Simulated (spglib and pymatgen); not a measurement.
# Ta2Si2SO12 in Cc

```cif
data_O48S4Si8Ta8
_chemical_formula_sum 'Ta8 Si8 S4 O48'
_space_group_name_H-M_alt 'Cc'
_space_group_IT_number 9
_space_group_name_Hall 'C -2yc'
_cell_length_a 15.38419
_cell_length_b 8.87576
_cell_length_c 9.25226
_cell_angle_alpha 90.000
_cell_angle_beta 124.488
_cell_angle_gamma 90.000
loop_
_atom_site_label
_atom_site_type_symbol
_atom_site_symmetry_multiplicity
_atom_site_Wyckoff_symbol
_atom_site_fract_x
_atom_site_fract_y
_atom_site_fract_z
_atom_site_occupancy
Ta1 Ta 4 a 0.11200 0.25150 0.07350 1
Ta2 Ta 4 a 0.39620 0.73380 0.42570 1
Si1 Si 4 a 0.00430 0.03470 0.25130 1
Si2 Si 4 a 0.14150 0.60930 0.25020 1
S1 S 4 a 0.35890 0.10530 0.25090 1
O1 O 4 a 0.07180 0.07390 0.92090 1
O2 O 4 a 0.45050 0.17720 0.40920 1
O3 O 4 a 0.13810 0.63950 0.42120 1
O4 O 4 a 0.42720 0.42900 0.07830 1
O5 O 4 a 0.03430 0.67850 0.07810 1
O6 O 4 a 0.35800 0.12870 0.09370 1
O7 O 4 a 0.07360 0.14270 0.21240 1
O8 O 4 a 0.14290 0.42930 0.21440 1
O9 O 4 a 0.26350 0.17710 0.22870 1
O10 O 4 a 0.42630 0.64120 0.27680 1
O11 O 4 a 0.35430 0.05710 0.77890 1
O12 O 4 a 0.24690 0.69090 0.28570 1
```

Problem. Decompose the zone-centre vibrations into irreducible representations and say which are IR or Raman active.

Solution. Point group m, 34 atoms in the primitive cell, 102 modes. Γ = 51A' + 51A''. Acoustic: 2A' + A''. IR active: 49A' + 50A''. Raman active: 49A' + 50A''. Silent: none. (Labels as in phonopy's character tables, standard setting.)

Coordinates from mp-2715681 of the Materials Project (computed, not measured). By spglib and pymatgen, symprec 0.01 Å.
